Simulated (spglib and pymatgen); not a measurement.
Gd(SiAg)₂: tetragonal, a = 4.1680 Å, b = 4.1680 Å, c = 10.6895 Å, α = 90.00°, β = 90.00°, γ = 90.00°.

Task: Give the spacings of the planes (-1 3 1) and (0 3 -1) and the angle between them.

Result: d(-1 3 1) = 1.308 Å, d(0 3 -1) = 1.378 Å, angle between normals 23.4°; both lie in the zone [-6 -1 -3].

Task: Give the spacings of the planes (233) and (223) and the angle between them.

Result: d(233) = 1.100 Å, d(223) = 1.362 Å, angle between normals 11.5°; both lie in the zone [3 0 -2].

Task: Give the spacings of the planes (323) and (-1 0 1) and the angle between them.

Result: d(323) = 1.100 Å, d(-1 0 1) = 3.883 Å, angle between normals 128.7°; both lie in the zone [1 -3 1].

Structure: Materials Project mp-21287, relaxed with DFT. (spglib and pymatgen; tolerance 0.01 Å.)
